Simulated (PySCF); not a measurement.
Gas-phase reaction: CH₃OCH₃ + C₂H₂ (acetylene) + O ⇌ 2 CH₃CHO (ethanal)

Method: PySCF energies plus ideal-gas RRHO corrections (1 bar). 'Table' is the NASA 1993 thermochemical table (part measured, part estimated). † marks an energy on the PBE0/def2-TZVP geometry and frequencies; other levels use their own. CCSD(T) freezes the core. 6-31G* has spherical d functions here. Open shells (unrestricted): O (multiplicity 3, electronic degeneracy 9); the rest are closed-shell singlets. Spin-orbit splitting is ignored; it lowers the true energy and changes the entropy of O. B3LYP is the form with VWN-RPA correlation. CCSD(T) isn't extrapolated to the basis-set limit; its ΔH°(298 K) is -611.9 kJ in def2-SVP and -607.7 kJ in def2-TZVPP. The harmonic model lacks anharmonicity and excited electronic states, which grow with temperature; levels with a mode under 35 cm⁻¹ are left out. Internal rotation in CH₃OCH₃, CH₃CHO (ethanal) is treated as a harmonic vibration of one conformer, which makes the entropy rough.

log10 K (1 bar standard state):

```tsv
T (K)	table	B3LYP/6-31G*	BLYP/def2-TZVP†	CCSD(T)/def2-SVP†	CCSD(T)/def2-TZVPP†
500	59.9	62.0	62.3	58.5	58.1
1000	26.9	28.0	28.2	26.3	26.1
1200	21.4	22.3	22.5	20.9	20.8
1400	17.5	18.3	18.4	17.1	16.9
2000	10.4	11.0	11.1	10.2	10.0
```
Ten kJ in ΔG° is worth 1.04 decades in K at 500 K and 0.26 at 2000 K.
